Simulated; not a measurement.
Input and output of a self-consistent single point for a (100) slab of Ti3InN (parent structure as set up here; 10 atoms in the cell) (unnamed code)

Computed with PBE (plane waves, PAW; the unnamed code).

Input:

Input for the unnamed code:
```yaml
# InTi3N
crystal:
  lattice:
    - [4.118971, 0.000000, 0.000000]
    - [0.000000, 4.118971, 0.000000]
    - [0.000000, 0.000000, 18.178400]
  atoms:
    - { symbol: Ti, position: [0.508289, 0.461213, 0.448320] }
    - { symbol: Ti, position: [0.513043, 0.014926, 0.330065] }
    - { symbol: Ti, position: [0.021887, 0.516741, 0.330207] }
    - { symbol: Ti, position: [0.481809, 0.508529, 0.672052] }
    - { symbol: Ti, position: [0.527275, -0.008052, 0.550106] }
    - { symbol: Ti, position: [-0.020725, 0.495738, 0.558721] }
    - { symbol: In, position: [-0.008286, 0.009147, 0.442267] }
    - { symbol: In, position: [-0.008358, -0.012537, 0.668983] }
    - { symbol: N, position: [0.495310, 0.511963, 0.326541] }
    - { symbol: N, position: [0.489756, 0.502332, 0.559433] }
kpoints:
  mp_grid: { grid: [5, 5, 1] }
hamiltonian:
  xc: pbe
  pseudopotentials: { kind: paw }
scf:
  occupations: { method: methfessel_paxton, width: 0.0073 Ry }
output:
  forces: true
  eigenvalues: true
  stress: true
```

The program printed (abridged):

```
WARN basis.ecutwfc = 420 eV, the default
WARN dft: RAYON_NUM_THREADS=1 ignored (pool sized by the plan → 1); use --threads N
Pseudopotentials: kind: paw
Pseudopotential: Ti, paw, valence charge 12
Pseudopotential: In, paw, valence charge 13
Pseudopotential: N, paw, valence charge 5
Crystal: 10 atoms, lattice volume = 308.413 Å³
Basis set: ecut = 420 eV, 5997 PW (Γ), exchange–correlation on 60×60×250 points (8 copies of the dense FFT grid, shifted against one another)
Bands: 65, of which v1, the nominal top of the filled ones, is band 54 counted from 1 (53 counted from 0)
Symmetry: 1 space group operations
Space group: P1 (ITA 1), of the structure as read, at distance tolerance 6.8e-5 Å
k-points: 13 of 25 (time reversal used)
Initial density: superposition of atomic densities (neutral atoms: chi_scale 0, normalization atom), corrected by the library's trained network
Initial wavefunctions: pseudopotential atomic-orbital guess
Eigensolver: davidson
Functional: x = pbe(κ = 0.804, μ = 0.2195149727645171), c = pbe(β = 0.06672455060314922)
SCF iter   1: F=—  HF=-26966.230234 eV  |F-HF|=—  |Δ(HF+E_count)|=         —  Δρ=7.71e-3  dr2=6.36e-1  ethr=1.77e-3  ⟨swp⟩=8.0  Hψ=3581  notcnv=0
all-band conjugate gradients solve this SCF's bands
preconditioner: auto → LDOS
SCF iter   2: F=—  HF=-26966.203996 eV  |F-HF|=—  |Δ(HF+E_count)|=   2.62e-2  S|Δr|=    0.00e0  Δρ=3.38e-3  dr2=2.85e-2  ethr=5.89e-4  ⟨swp⟩=2.0  Hψ=1301  notcnv=0  defer=23
SCF iter   3: F=—  HF=-26966.202496 eV  |F-HF|=—  |Δ(HF+E_count)|=   1.50e-3  S|Δr|=    0.00e0  Δρ=1.70e-3  dr2=1.62e-2  ethr=2.64e-5  ⟨swp⟩=2.3  Hψ=1515  notcnv=0  defer=23
SCF iter   4: F=—  HF=-26966.200985 eV  |F-HF|=—  |Δ(HF+E_count)|=   1.51e-3  S|Δr|=    0.00e0  Δρ=6.18e-4  dr2=4.30e-3  ethr=1.50e-5  ⟨swp⟩=2.0  Hψ=1127  notcnv=0  defer=23
SCF iter   5: F=—  HF=-26966.200706 eV  |F-HF|=—  |Δ(HF+E_count)|=   2.80e-4  S|Δr|=    0.00e0  Δρ=2.12e-4  dr2=3.25e-4  ethr=3.98e-6  ⟨swp⟩=2.0  Hψ=909  notcnv=0  defer=23
SCF iter   6: F=—  HF=-26966.200690 eV  |F-HF|=—  |Δ(HF+E_count)|=   1.55e-5  S|Δr|=    0.00e0  Δρ=5.00e-5  dr2=1.97e-5  ethr=3.01e-7  ⟨swp⟩=2.5  Hψ=1232  notcnv=0  defer=23
SCF iter   7: F=—  HF=-26966.200934 eV  |F-HF|=—  |Δ(HF+E_count)|=   2.44e-4  S|Δr|=    0.00e0  Δρ=2.91e-5  dr2=6.12e-6  ethr=1.82e-8  ⟨swp⟩=2.3  Hψ=1506  notcnv=0  defer=16
SCF iter   8: F=—  HF=-26966.200934 eV  |F-HF|=—  |Δ(HF+E_count)|=   2.68e-7  S|Δr|=    0.00e0  Δρ=1.14e-5  dr2=5.65e-7  ethr=5.67e-9  ⟨swp⟩=2.0  Hψ=1201  notcnv=0  defer=16
SCF iter   9: F=-26966.200934 eV  HF=-26966.200934 eV  |F-HF|=2.07e-8  |Δ(HF+E_count)|=   1.82e-9  S|Δr|=    0.00e0  Δρ=4.09e-6  dr2=1.00e-7  ethr=9.26e-11  ⟨swp⟩=14.9  Hψ=4032  notcnv=0
SCF 1 converged in 9 iterations: F = -26966.200934 eV  dr2 = 1.00e-7
SCF converged after 9 iterations
Stability not checked (fill_not_monotonic)
Free energy (F): -26966.200934 eV
Harris-Foulkes:  -26966.200934 eV  (|F-HF|=2.07e-8)
Internal energy: -26966.196584 eV  (E = F + TS)
E sigma→0 (E₀):  -26966.199846 eV
Entropy (-TS):   -0.004350 eV (-0.435 meV/atom)
Fermi energy:    5.133183 eV
Step filling:    the computed levels leave a gap of 0.0008 eV = 0.0 smearing widths
--- Per-component energies (eV) ---
  E_band       = -1791.876825
  E_kinetic    = 2394.552237
  E_local      = -64883.033983  (includes V_loc(G=0)·N_el)
  E_nonlocal   = 873.171626
  E_hartree    = 31291.739983
  E_xc         = -1140.996645
  E_vxc        = -1090.519986  (∫ρ·V_xc dr)
  E_paw        = -14849.481695  (= ΣΔE_a)
  E_vpaw       = -1669.546241  (= ΣTr[D̂ρ^β])
  E_aug_tail   = 0.000968  (compensation charges beyond the density's cutoff)
  E_ewald      = 19347.850925
  E_smearing   = -0.004350  (= −TS)
  E_closure    = -0.000000  (closes the sum)
  Σ components = -26966.200934   (vs F -26966.200934, Δ=0.00e0)
--- Forces (eV/Å), atoms counted from 1 ---
  atom   1  Ti    -0.26092045     1.75461649    -1.31956131
  atom   2  Ti    -0.18724323    -0.32788299     0.44498768
  atom   3  Ti    -1.28931574    -0.35384071     0.32095237
  atom   4  Ti     0.36681875    -0.38445582    -0.67566541
  atom   5  Ti    -1.50265966     0.49609391     1.22976557
  atom   6  Ti     1.44722828    -0.29116238    -0.34189790
  atom   7  In     0.94845431    -0.88150597    -0.44104172
  atom   8  In     0.06113564     0.44638656     0.94424017
  atom   9  N      1.23284624     0.15393366    -0.98717034
  atom  10  N     -0.81634622    -0.61224532     0.82535500
  max |Σ_I F_I| component: 6.26e-5 eV/Å
--- Stress (GPa, compression-positive) ---
        1.417206      -0.215630       0.285527
       -0.215630       1.753737       0.283001
        0.285527       0.283002       2.535147
  P = ⅓ Tr σ = 1.9020 GPa (19.020 kbar)
  The stress holds the Pulay correction. Without it, at fixed plane waves, as pw.x and ABINIT print it: P = 1.8301 GPa
--- Band table (eV; the first three rows and the last of 13) ---
  k-point 0: bands = ["-52.2010", "-52.1416", "-52.0531", "-51.8314", "-51.7361", "-51.6914", "-28.6347", "-28.5675", "-28.5342", "-28.5295", "-28.4621", "-28.4553", "-28.4466", "-28.3335", "-28.2926", "-28.2261", "-28.1814", "-28.1764", "-28.0671", [...]
  k-point 1: bands = ["-52.2006", "-52.1332", "-52.0611", "-51.8209", "-51.7367", "-51.7014", "-28.6394", "-28.5649", "-28.5246", "-28.4952", "-28.4653", "-28.4557", "-28.4468", "-28.3434", "-28.2693", "-28.2430", "-28.2061", "-28.1904", "-28.0893", [...]
  k-point 2: bands = ["-52.2001", "-52.1118", "-52.0819", "-51.7977", "-51.7410", "-51.7205", "-28.6487", "-28.5481", "-28.5158", "-28.4688", "-28.4600", "-28.4439", "-28.4155", "-28.3469", "-28.2979", "-28.2728", "-28.2255", "-28.1945", "-28.1295", [...]
  k-point 12: bands = ["-52.1993", "-52.1103", "-52.0828", "-51.8024", "-51.7465", "-51.7108", "-28.6907", "-28.6087", "-28.5371", "-28.4843", "-28.4577", "-28.4482", "-28.4125", "-28.3708", "-28.2874", "-28.2243", "-28.2055", "-28.1830", [...]
```

The run converged in 9 iterations.

The starting cell was generated: these elements placed on a structure prototype, without a prior relaxation; it need not be a known phase or ordering of this composition. The slab is cut from that crystal, and its faces are unrelaxed. Its atoms were displaced at random. Spin polarisation is off, so a magnetic state, if there is one, cannot be reached. The two faces of this cut differ, and no dipole correction was used. Forces in this geometry exceed 1 eV/Å.
